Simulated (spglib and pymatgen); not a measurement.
Pr$_{3}$(NiGe)$_{4}$ in Immm

Space group Immm (No. 71); a = 4.1528 Å, b = 4.1879 Å, c = 24.1564 Å, α = β = γ = 90.00°

```
atom  site  symmetry       x       y       z
----  ----  --------  ------  ------  ------
Pr      2a       mmm  0.0000  0.0000  0.0000
Pr      4j       mm2  0.5000  0.0000  0.1485
Ni      4i       mm2  0.0000  0.0000  0.4503
Ni      4j       mm2  0.0000  0.5000  0.1992
Ge      4i       mm2  0.0000  0.0000  0.2500
Ge      4j       mm2  0.0000  0.5000  0.0997
```

**Question.** Do the factor-group analysis of the Γ-point phonons.

**Answer.** Point group mmm, 11 atoms in the primitive cell, 33 modes. Γ = 5Ag + 5B2g + 5B3g + 6B1u + 6B2u + 6B3u. Acoustic: B1u + B2u + B3u. IR active: 5B1u + 5B2u + 5B3u. Raman active: 5Ag + 5B2g + 5B3g. Silent: none. (Labels as in phonopy's character tables, standard setting.)

The structure is the DFT-relaxed one (GGA, GGA+U or r2SCAN) of Materials Project entry mp-10221. Worked out with spglib and pymatgen to 0.01 Å.
